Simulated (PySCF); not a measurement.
SMILES CC(=O)CC(=O)O (GFN2-xTB optimised geometry):

```
13

C      1.225    -0.757     1.330
C      0.622    -1.088     0.000
O      1.249    -1.317    -0.998
C     -0.909    -1.088     0.000
C     -1.383     0.348     0.000
O     -1.205     1.134     0.891
O     -2.020     0.655    -1.128
H      2.295    -0.600     1.235
H      1.042    -1.576     2.024
H      0.743     0.134     1.729
H     -1.283    -1.586    -0.893
H     -1.271    -1.573     0.906
H     -2.295     1.586    -1.131
```

Computed with B3LYP/def2-TZVP in PySCF 2.14.0.

**Question.** What are the frontier orbital energies and the dipole moment?

**Answer.** HOMO-2 -9.46 eV, HOMO-1 -8.21 eV, HOMO -7.32 eV, LUMO -1.20 eV, LUMO+1 -0.07 eV; dipole moment 2.06 D.

Meta-Löwdin charges at B3LYP/def2-TZVP: C1 -0.39, C2 0.41, O3 -0.40, C4 -0.30, C5 0.54, O6 -0.47, O7 -0.45, H8 0.13, H9 0.13, H10 0.15, H11 0.14, H12 0.14, H13 0.36.
